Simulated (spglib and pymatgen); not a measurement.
```yaml
crystal:
  lattice:
    - [-2.08485, 2.08485, 4.78960]
    - [2.08485, -2.08485, 4.78960]
    - [2.08485, 2.08485, -4.78960]
  atoms:
    - { symbol: Dy, position: [0.00000, 0.00000, 0.00000] }
    - { symbol: Si, position: [0.62958, 0.62958, 0.00000] }
    - { symbol: Si, position: [0.37042, 0.37042, 0.00000] }
    - { symbol: Os, position: [0.75000, 0.25000, 0.50000] }
    - { symbol: Os, position: [0.25000, 0.75000, 0.50000] }
```

Give the reciprocal lattice vectors (with 2π) and the volume of the Brillouin zone.

rows in 1/Å:
```
0.0000  1.5069  0.6559
1.5069  0.0000  0.6559
1.5069  1.5069  0.0000
```

Zone volume 2.979 Å⁻³.

Reduce the Γ-centred 11×11×11 Monkhorst–Pack mesh by symmetry and time reversal: how many points are left?

126 of 1331.

Give a standard band path and its points in this reciprocal basis.

One answer among several that fit: the path of Hinuma et al. (seekpath, lattice type tI2): Γ–X, X–P, P–N, N–Γ, Γ–M, M–S, S_0–Γ, X–R, G–M.

```
point       k1      k2       k3
-----  -------  ------  -------
Γ       0.0000  0.0000   0.0000
X       0.0000  0.0000   0.5000
P       0.2500  0.2500   0.2500
N       0.0000  0.5000   0.0000
M       0.5000  0.5000  -0.5000
S       0.2974  0.7026  -0.2974
S_0    -0.2974  0.2974   0.2974
R      -0.0947  0.0947   0.5000
G       0.5000  0.5000  -0.0947
```

Structure: Materials Project mp-12088, relaxed with DFT. (spglib and pymatgen; tolerance 0.01 Å.)
